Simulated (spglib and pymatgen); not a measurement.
Space group Im-3m (No. 229); a = b = c = 8.363 Å, α = β = γ = 90.00°

| atom | site | symmetry | x | y | z |
|---|---|---|---|---|---|
| Ga | 12d | -4m.2 | 0.0000 | 0.2500 | 0.5000 |
| Ga | 16f | .3m | 0.1610 | 0.1610 | 0.1610 |
| Ni | 12e | 4m.m | 0.0000 | 0.0000 | 0.3502 |

Question: How many optical modes are there at Γ, of which symmetry, and which show in IR and Raman spectra?

Answer: Point group m-3m, 20 atoms in the primitive cell, 60 modes. Γ = 2A1g + A2g + 3Eg + 3T1g + 4T2g + A2u + Eu + 6T1u + 3T2u. Acoustic: T1u. IR active: 5T1u. Raman active: 2A1g + 3Eg + 4T2g. Silent: A2g + 3T1g + A2u + Eu + 3T2u. (Labels as in phonopy's character tables, standard setting.)

The structure is the DFT-relaxed one (GGA, GGA+U or r2SCAN) of Materials Project entry mp-16852. (spglib and pymatgen; tolerance 0.01 Å.)
